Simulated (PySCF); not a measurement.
Gas-phase reaction: 2 (CH₃)₃Si + 2 CH₃OH → 2 H₃SiOCH₃ + C₃H₆ (cyclic) + C₃H₈

Energies from PySCF (xtb for GFN2), thermal terms from the rigid-rotor harmonic-oscillator model, ideal gas at 1 bar. † marks an energy on the PBE0/def2-TZVP geometry and frequencies; other levels use their own. CCSD(T) freezes the core. Open shells (unrestricted): (CH₃)₃Si (multiplicity 2); the rest are closed-shell singlets. GFN2 has no spin-polarisation term. (CH₃)₃Si: computed as isolated molecules; such fragments, hydroxides, amides, oligomers or adducts are transient or little studied in the gas. CCSD(T) isn't extrapolated to the basis-set limit. The harmonic model lacks anharmonicity and excited electronic states, which grow with temperature; levels with a mode under 35 cm⁻¹ are left out. Internal rotation in (CH₃)₃Si, CH₃OH, H₃SiOCH₃, C₃H₈ is treated as a harmonic vibration of one conformer, which makes the entropy rough.

ΔH° and ΔS° at 298 K: BLYP/def2-TZVP† -199 kJ, -49 J/K; CCSD(T)/def2-SVP† -236 kJ, -49 J/K; GFN2-xTB -702 kJ, -64 J/K.

Q: With the heat capacities included, give log10 K (1 bar) at 600, 1200, 1400, 1800, 2000 K from BLYP/def2-TZVP†, CCSD(T)/def2-SVP†, GFN2-xTB.

A: 
```tsv
T (K)	BLYP/def2-TZVP†	CCSD(T)/def2-SVP†	GFN2-xTB
600	14.4	17.6	57.6
1200	5.4	7.0	26.9
1400	4.1	5.5	22.5
1800	2.4	3.5	16.7
2000	1.8	2.8	14.7
```
